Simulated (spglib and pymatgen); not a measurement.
```
CELL_PARAMETERS angstrom
      6.09015     0.00000     0.00000
     -3.04508     5.27422     0.00000
      0.00000     0.00000     4.58872
ATOMIC_POSITIONS crystal
  Lu 0.33333 0.66667 0.75000
  Lu 0.66667 0.33333 0.25000
  Al 0.15025 0.30051 0.25000
  Al 0.84975 0.69949 0.75000
  Al 0.84975 0.15025 0.75000
  Al 0.15025 0.84975 0.25000
  Al 0.69949 0.84975 0.25000
  Al 0.30051 0.15025 0.75000
```

### Question
Write the same structure as an XYZ file.

### Answer

```xyz
8
Lattice="6.0902 0.0000 0.0000 -3.0451 5.2742 0.0000 0.0000 0.0000 4.5887" Properties=species:S:1:pos:R:3 pbc="T T T"
Lu     0.0000     3.5161     3.4415
Lu     3.0451     1.7581     1.1472
Al     0.0000     1.5850     1.1472
Al     3.0451     3.6893     3.4415
Al     4.7175     0.7925     3.4415
Al    -1.6725     4.4817     1.1472
Al     1.6725     4.4817     1.1472
Al     1.3726     0.7925     3.4415
```

The structure is the DFT-relaxed one (GGA, GGA+U or r2SCAN) of Materials Project entry mp-973539. Worked out with spglib and pymatgen to 0.01 Å.
